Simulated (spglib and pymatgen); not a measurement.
```yaml
crystal:
  lattice:
    - [2.00149, -5.07064, 0.00000]
    - [2.00149, 5.07064, 0.00000]
    - [0.00000, 0.00000, 6.94083]
  atoms:
    - { symbol: Y, position: [0.94206, 0.05794, 0.25000] }
    - { symbol: Y, position: [0.05794, 0.94206, 0.75000] }
    - { symbol: Al, position: [0.66496, 0.33504, 0.44345] }
    - { symbol: Al, position: [0.33504, 0.66496, 0.55655] }
    - { symbol: Al, position: [0.33504, 0.66496, 0.94345] }
    - { symbol: Al, position: [0.66496, 0.33504, 0.05655] }
    - { symbol: Co, position: [0.21523, 0.78477, 0.25000] }
    - { symbol: Co, position: [0.78477, 0.21523, 0.75000] }
```

Task: Write the same structure as an XYZ file.

Result: 
```xyz
8
Lattice="2.0015 -5.0706 0.0000 2.0015 5.0706 0.0000 0.0000 0.0000 6.9408" Properties=species:S:1:pos:R:3 pbc="T T T"
Y      2.0015    -4.4830     1.7352
Y      2.0015     4.4830     5.2056
Al     2.0015    -1.6729     3.0779
Al     2.0015     1.6729     3.8629
Al     2.0015     1.6729     6.5483
Al     2.0015    -1.6729     0.3925
Co     2.0015     2.8879     1.7352
Co     2.0015    -2.8879     5.2056
```

The structure is the DFT-relaxed one (GGA, GGA+U or r2SCAN) of Materials Project entry mp-16493. Analysis: spglib and pymatgen, 0.01 Å.
